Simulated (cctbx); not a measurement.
## Finding the light atoms

Cell a = 8.8040 Å, b = 8.8040 Å, c = 5.1310 Å, α = 90.00°, β = 90.00°, γ = 90.00°; space group I4/mmm (no. 139); content Tb2 Mn8 Al8 Li8. The heavier atoms are placed; Li is still missing.

The data are simulated with cctbx, not measured: Ga Kα, λ = 1.3414 Å, to d = 0.83 Å, 70 % of the full sphere, strongest reflection 40000 counts, noise from counting, a 4 % proportional error and a noise floor of 15 counts (s.d.); no absorption.

Refinement without Li (map in e/Å³):

```text
Rint 0.035, 129 unique reflections to 0.83 A
cycle     R1     wR2    GooF  max shift (A)
   1  0.1172  0.2690  13.982   0.01249
   2  0.0388  0.1188   6.175   0.00000
final R1 0.0388 wR2 0.1188 GooF 6.175  parameters 5  data/parameter 25.8
atom        x        y        z      Ueq    occ   su(xyz)  su(Uiso or U11)
Tb1    0.00000  0.00000  0.00000   0.0043  1.000  0.00000  0.0007
Mn1    0.00000  0.77646  0.50000   0.0060  1.000  0.00031  0.0009
Al1    0.00000  0.34342  0.00000   0.0063  1.000  0.00062  0.0012
difference map: max 6.45 min -0.53 rms 0.39
Q1    0.2500  0.2500  0.2500    8    6.66  2.56 A from Mn1
Q2    0.0000  0.0000  0.0000    2    2.18  0.00 A from Tb1
Q3    0.0000  0.2274  0.5000    8    0.85  0.03 A from Mn1
Q4    0.0000  0.3153  0.0000    8    0.53  0.25 A from Al1
Q5    0.0000  0.2499  0.2422   16    0.50  1.34 A from Mn1
Q6    0.1522  0.1522  0.2437   16    0.35  1.98 A from Mn1
Q7    0.0000  0.5000  0.0000    4    0.35  1.38 A from Al1
Q8    0.0000  0.0000  0.5000    2    0.34  1.97 A from Mn1
```

The data are simulated with cctbx, not measured: neutrons of λ = 1.17 Å, to d = 0.8 Å, 70 % of the full sphere, strongest reflection 5000 counts, noise from counting, a 4 % proportional error and a noise floor of 15 counts (s.d.); no absorption.

Refinement without Li (map in fm/Å³; only maxima are listed):

```text
Rint 0.045, 142 unique reflections to 0.80 A
cycle     R1     wR2    GooF  max shift (A)
   1  0.2802  0.5705  21.172   0.02980
   2  0.2622  0.5123  19.015   0.00009
final R1 0.2622 wR2 0.5123 GooF 19.015  parameters 5  data/parameter 28.4
atom        x        y        z      Ueq    occ   su(xyz)  su(Uiso or U11)
Tb1    0.00000  0.00000  0.00000   0.0015  1.000  0.00000  0.0035
Mn1    0.00000  0.77731  0.50000   0.0057  1.000  0.00155  0.0040
Al1    0.00000  0.33782  0.00000   0.0060  1.000  0.00168  0.0038
difference map: max 8.07 min -12.02 rms 0.80
Q1    0.0000  0.0000  0.0000    2    8.07  0.00 A from Tb1
Q2    0.0000  0.3727  0.0000    8    4.23  0.31 A from Al1
Q3    0.0000  0.5000  0.0000    4    2.92  1.43 A from Al1
Q4    0.0000  0.0000  0.5000    2    2.13  1.96 A from Mn1
Q5    0.0000  0.3612  0.2596   16    1.41  1.35 A from Al1
Q6    0.1684  0.2531  0.1986   32    1.40  1.95 A from Al1
Q7    0.0000  0.2489  0.2489   16    1.29  1.31 A from Mn1
Q8    0.1069  0.2508  0.5000   16    1.27  0.97 A from Mn1
```

**Question.** Where is Li, and which data fix it better?

Li sits at (1/4, 3/4, 1/4). Adding it takes R1 from 0.039 to 0.008 with X-rays and from 0.262 to 0.011 with neutrons. Symmetry fixes its coordinates; the s.u. of its U is 0.0008 Å² with X-rays and 0.0002 Å² with neutrons. In the X-ray map Q1 marks it. No listed neutron peak is on it. Natural Li has a negative scattering length, so it shows as a hole in the neutron map (minimum -12.0), not among the maxima.

Final neutron refinement:

```text
Rint 0.045, 142 unique reflections to 0.80 A
cycle     R1     wR2    GooF  max shift (A)
   1  0.1228  0.2675   9.962   0.03197
   2  0.0108  0.0234   0.871   0.00000
final R1 0.0108 wR2 0.0234 GooF 0.871  parameters 6  data/parameter 23.7
atom        x        y        z      Ueq    occ   su(xyz)  su(Uiso or U11)
Tb1    0.00000  0.00000  0.00000   0.0045  1.000  0.00000  0.0001
Mn1    0.00000  0.77637  0.50000   0.0061  1.000  0.00006  0.0002
Al1    0.00000  0.34285  0.00000   0.0066  1.000  0.00007  0.0002
Li1    0.25000  0.75000  0.25000   0.0093  1.000  0.00000  0.0002
difference map: max 0.41 min -0.17 rms 0.04
Q1    0.0000  0.0000  0.5000    2    0.41  1.97 A from Mn1
Q2    0.2159  0.2159  0.0000    8    0.19  1.35 A from Li1
Q3    0.1209  0.1209  0.5000    8    0.14  1.40 A from Mn1
Q4    0.0000  0.2775  0.0000    8    0.14  0.58 A from Al1
Q5    0.1674  0.3176  0.1331   32    0.13  1.12 A from Li1
Q6    0.1145  0.2500  0.5000   16    0.13  1.03 A from Mn1
```

This is a model crystal, built by substitution and not relaxed, with assumed displacement parameters.

Wall times in the study that this comes from, which may hold more runs than are used here (cctbx, Li4TbMn4Al4), all on 1 thread of Arm Neoverse N1, shared host:

| run | runs | wall time |
| --- | --- | --- |
| simulated reflections | 2 | 0.42 to 0.43 s each |
| refinement | 4 | 0.57 to 0.62 s each |

[Middle refinement cycles are left out of these outputs.]

[Logs are printed without paths, hosts, clocks, repeated set-up lines and the standing remarks that a program may print on its own settings, such as how far it seeks lower states.]
